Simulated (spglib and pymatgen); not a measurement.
# CsSO3F: one structure

Space group P2₁/c (No. 14); a = 7.908 Å, b = 8.284 Å, c = 8.213 Å, α = γ = 90.00°, β = 114.16°

| atom | site | symmetry | x | y | z |
|---|---|---|---|---|---|
| Cs | 4e | 1 | 0.7236 | 0.1209 | 0.2183 |
| S | 4e | 1 | 0.2578 | 0.1169 | 0.2865 |
| O | 4e | 1 | 0.1737 | 0.0534 | 0.4007 |
| O | 4e | 1 | 0.3939 | 0.2443 | 0.3611 |
| O | 4e | 1 | 0.3060 | 0.9974 | 0.1823 |
| F | 4e | 1 | 0.0815 | 0.2143 | 0.1344 |

Which lines does a powder of this crystal give with Co Kα radiation (λ = 1.79026 Å)?

Simulated powder pattern, Co Kα, λ = 1.79026 Å (kinematic, ideal powder, no thermal factors, no anomalous dispersion; the 30 strongest lines at most, above 1 %, up to 2θ = 90°):

```json
[
 {"2θ (°)": "18.94", "I/Imax (%)": "12", "hkl": "(110)"},
 {"2θ (°)": "19.68", "I/Imax (%)": "17", "hkl": "(-1 1 1)"},
 {"2θ (°)": "27.64", "I/Imax (%)": "47", "hkl": "(002)"},
 {"2θ (°)": "28.59", "I/Imax (%)": "100", "hkl": "(021)"},
 {"2θ (°)": "28.73", "I/Imax (%)": "45", "hkl": "(200)"},
 {"2θ (°)": "30.71", "I/Imax (%)": "43", "hkl": "(-2 0 2)"},
 {"2θ (°)": "34.61", "I/Imax (%)": "5.6", "hkl": "(121)"},
 {"2θ (°)": "36.24", "I/Imax (%)": "8.1", "hkl": "(102)"},
 {"2θ (°)": "36.54", "I/Imax (%)": "44", "hkl": "(-2 2 1)"},
 {"2θ (°)": "38.45", "I/Imax (%)": "10", "hkl": "(112)"},
 {"2θ (°)": "40.38", "I/Imax (%)": "8.5", "hkl": "(-1 1 3)"},
 {"2θ (°)": "40.62", "I/Imax (%)": "7.6", "hkl": "(130)"},
 {"2θ (°)": "41.94", "I/Imax (%)": "7.4", "hkl": "(-3 1 1)"},
 {"2θ (°)": "43.03", "I/Imax (%)": "5.7", "hkl": "(-3 1 2)"},
 {"2θ (°)": "45.06", "I/Imax (%)": "20", "hkl": "(221)"},
 {"2θ (°)": "45.07", "I/Imax (%)": "7.3", "hkl": "(131)"},
 {"2θ (°)": "45.60", "I/Imax (%)": "7.6", "hkl": "(310)"},
 {"2θ (°)": "46.10", "I/Imax (%)": "11", "hkl": "(-1 3 2)"},
 {"2θ (°)": "47.77", "I/Imax (%)": "19", "hkl": "(-2 2 3)"},
 {"2θ (°)": "48.61", "I/Imax (%)": "5.9", "hkl": "(-3 1 3)"},
 {"2θ (°)": "49.48", "I/Imax (%)": "10", "hkl": "(023)"},
 {"2θ (°)": "52.10", "I/Imax (%)": "7.0", "hkl": "(-2 0 4)"},
 {"2θ (°)": "56.89", "I/Imax (%)": "6.8", "hkl": "(123)"},
 {"2θ (°)": "59.19", "I/Imax (%)": "7.8", "hkl": "(042)"},
 {"2θ (°)": "59.79", "I/Imax (%)": "9.3", "hkl": "(240)"},
 {"2θ (°)": "60.92", "I/Imax (%)": "7.6", "hkl": "(-2 4 2)"},
 {"2θ (°)": "61.14", "I/Imax (%)": "6.7", "hkl": "(-4 2 1)"},
 {"2θ (°)": "63.36", "I/Imax (%)": "8.4", "hkl": "(-4 2 3)"},
 {"2θ (°)": "67.60", "I/Imax (%)": "5.6", "hkl": "(-1 5 1)+(223)"},
 {"2θ (°)": "77.66", "I/Imax (%)": "6.6", "hkl": "(-4 4 2)"}
]
```

Coordinates from mp-622195 of the Materials Project (computed, not measured). Worked out with spglib and pymatgen to 0.01 Å.
